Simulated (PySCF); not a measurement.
Gas-phase reaction: 2 K + 2 H + O₂ → 2 KOH

Energies from PySCF, thermal terms from the rigid-rotor harmonic-oscillator model, ideal gas at 1 bar. 'Table' is the NASA 1993 thermochemical table (part measured, part estimated). After a fit of one offset per element over all species, the range-separated, M06-2X, PBE0/def2-QZVP and CCSD(T)/def2-TZVPP enthalpies, where run, lie to one side of the table for KOH (+19 kJ/mol): a fault of the table's entry, another state or a shared error of the levels is possible; this was not checked at source. † marks an energy on the PBE0/def2-TZVP geometry and frequencies; other levels use their own. MP2 and CCSD(T) freeze the core. 6-31G* has spherical d functions here. Open shells (unrestricted): K (multiplicity 2), H (multiplicity 2), O₂ (multiplicity 3); the rest are closed-shell singlets. B3LYP is the form with VWN-RPA correlation. For K the outer core is correlated in a valence basis, which is rough. For this reaction the table lies outside the span of B3LYP, CCSD(T), M06-2X, MP2, PBE0, r2SCAN, ωB97M-V, ωB97X-V in their largest bases here; which side is off was not settled. MP2 isn't extrapolated to the basis-set limit. CCSD(T) isn't extrapolated to the basis-set limit. The table's entry may be an old estimate for KOH (not checked at source).

```
level                ΔH°(298 K), kJ
-------------------  --------------
table                       -1079.2
B3LYP/6-31G*                 -814.1
BLYP/def2-TZVP†          (withheld)
CCSD(T)/def2-TZVPP†          -980.0
HF/def2-TZVP†                -702.8
MP2/def2-TZVPP†              -993.8
PBE/def2-SVP                 -861.4
PBE/def2-TZVP†               -938.0
PBE0/def2-SVP†           (withheld)
PBE0/def2-TZVP           (withheld)
LDA/def2-TZVP†           (withheld)
ωB97X-V/def2-TZVP†           -993.1
```

Problem. Some entries are withheld; supply them.

Solution. 
- BLYP/def2-TZVP†, ΔH°(298 K), kJ: -956.1
- PBE0/def2-SVP†, ΔH°(298 K), kJ: -874.3
- PBE0/def2-TZVP, ΔH°(298 K), kJ: -940.7
- LDA/def2-TZVP†, ΔH°(298 K), kJ: -1042.8
